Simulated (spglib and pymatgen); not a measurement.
Space group P6₃/mmc (No. 194); a = 5.489 Å, b = 5.489 Å, c = 4.261 Å, α = 90.00°, β = 90.00°, γ = 120.00°

```json
[
 {"atom": "Mn", "site": "6h", "symmetry": "mm2", "x": "0.3414", "y": "0.1707", "z": "0.2500"},
 {"atom": "Ir", "site": "2c", "symmetry": "-6m2", "x": "0.3333", "y": "0.6667", "z": "0.2500"}
]
```

Question: Expand the sites to the full conventional cell.

Answer: 8 atoms, in fractional coordinates:

```json
[
 {"atom": "Mn", "x": "0.1707", "y": "0.3414", "z": "0.7500"},
 {"atom": "Mn", "x": "0.1707", "y": "0.8293", "z": "0.7500"},
 {"atom": "Mn", "x": "0.3414", "y": "0.1707", "z": "0.2500"},
 {"atom": "Mn", "x": "0.6586", "y": "0.8293", "z": "0.7500"},
 {"atom": "Mn", "x": "0.8293", "y": "0.1707", "z": "0.2500"},
 {"atom": "Mn", "x": "0.8293", "y": "0.6586", "z": "0.2500"},
 {"atom": "Ir", "x": "0.3333", "y": "0.6667", "z": "0.2500"},
 {"atom": "Ir", "x": "0.6667", "y": "0.3333", "z": "0.7500"}
]
```

Structure: Materials Project mp-864735, relaxed with DFT. Worked out with spglib and pymatgen to 0.01 Å.
